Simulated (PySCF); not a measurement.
Gas-phase reaction: 2 H3SiGeH3 + GeH2 = 2 SiH3 + Ge3H8

Energies from PySCF, thermal terms from the rigid-rotor harmonic-oscillator model, ideal gas at 1 bar. † marks an energy on the PBE0/def2-TZVP geometry and frequencies. CCSD(T) freezes the core. Open shells (unrestricted): SiH3 (multiplicity 2); the rest are closed-shell singlets. Ge: all electrons, no relativistic terms. GeH2: computed as isolated molecules; such fragments, hydroxides, amides, oligomers or adducts are transient or little studied in the gas. CCSD(T) isn't extrapolated to the basis-set limit. The harmonic model lacks anharmonicity and excited electronic states, which grow with temperature; levels with a mode under 35 cm⁻¹ are left out. Internal rotation in H3SiGeH3, Ge3H8 is treated as a harmonic vibration of one conformer, which makes the entropy rough.

ΔH° and ΔS° at 298 K: BLYP/def2-TZVP† 133 kJ, 15 J/K; CCSD(T)/def2-SVP† 109 kJ, 15 J/K; PBE/def2-TZVP† 114 kJ, 15 J/K; PBE0/def2-QZVP† 107 kJ, 15 J/K.

**Question.** With the heat capacities included, give log10 K (1 bar) at 500, 600, 1200, 1600, 2000 K from BLYP/def2-TZVP†, CCSD(T)/def2-SVP†, PBE/def2-TZVP†, PBE0/def2-QZVP†.

**Answer.** 
```
T (K)  BLYP/def2-TZVP†  CCSD(T)/def2-SVP†  PBE/def2-TZVP†  PBE0/def2-QZVP†
-----  ---------------  -----------------  --------------  ---------------
500              -13.1              -10.6           -11.1            -10.4
600              -10.8               -8.7            -9.1             -8.5
1200              -4.9               -3.9            -4.1             -3.8
1600              -3.5               -2.7            -2.8             -2.6
2000              -2.6               -1.9            -2.1             -1.9
```
